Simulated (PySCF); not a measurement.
Gas-phase reaction: 2 SnCl2 + O = SnO + SnCl4

Method: PySCF energies (xtb for GFN2) plus ideal-gas RRHO corrections (1 bar). † marks an energy on the PBE0/def2-TZVP geometry and frequencies; other levels use their own. MP2 and CCSD(T) freeze the core. Open shells (unrestricted): O (multiplicity 3); the rest are closed-shell singlets. GFN2 has no spin-polarisation term. Spin-orbit splitting is ignored; it lowers the true energy and changes the entropy of O. B3LYP is the form with VWN-RPA correlation. Sn: scalar-relativistic def2 core potential, no spin-orbit coupling. MP2 isn't extrapolated to the basis-set limit. CCSD(T) isn't extrapolated to the basis-set limit. Warning, large T1 diagnostic: SnO (CCSD(T)/def2-TZVPP†).

| level | ΔH°(298 K), kJ |
|---|---|
| B3LYP/def2-TZVP† | -244 |
| CCSD(T)/def2-TZVPP† | -296 |
| GFN2-xTB | [?] |
| MP2/def2-SVP† | -340 |
| PBE/def2-SVP | [?] |
| PBE/def2-TZVP† | [?] |
| PBE0/def2-SVP† | -230 |
| r2SCAN/def2-TZVP† | -284 |
| ωB97M-V/def2-TZVP† | [?] |
| ωB97X-V/def2-TZVP† | -285 |

Question: Fill in the missing entries.

Answer: 
- GFN2-xTB, ΔH°(298 K), kJ: -437
- PBE/def2-SVP, ΔH°(298 K), kJ: -290
- PBE/def2-TZVP†, ΔH°(298 K), kJ: -303
- ωB97M-V/def2-TZVP†, ΔH°(298 K), kJ: -277
